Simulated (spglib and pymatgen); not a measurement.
```cif
data_Gd3Rb3S6
_chemical_formula_sum 'Rb3 Gd3 S6'
_space_group_name_H-M_alt 'R-3m :H'
_space_group_IT_number 166
_space_group_name_Hall '-R 3 2"'
_cell_length_a 4.11535
_cell_length_b 4.11535
_cell_length_c 22.97336
_cell_angle_alpha 90.000
_cell_angle_beta 90.000
_cell_angle_gamma 120.000
loop_
_atom_site_label
_atom_site_type_symbol
_atom_site_symmetry_multiplicity
_atom_site_Wyckoff_symbol
_atom_site_fract_x
_atom_site_fract_y
_atom_site_fract_z
_atom_site_occupancy
Rb1 Rb 3 a 0.00000 0.00000 0.00000 1
Gd1 Gd 3 b 0.00000 0.00000 0.50000 1
S1 S 6 c 0.00000 0.00000 0.23130 1
```

Do the factor-group analysis of the Γ-point phonons.

Point group -3m, 4 atoms in the primitive cell, 12 modes. Γ = A1g + Eg + 3A2u + 3Eu. Acoustic: A2u + Eu. IR active: 2A2u + 2Eu. Raman active: A1g + Eg. Silent: none. (Labels as in phonopy's character tables, standard setting.)

Coordinates from mp-7045 of the Materials Project (computed, not measured). Analysis: spglib and pymatgen, 0.01 Å.
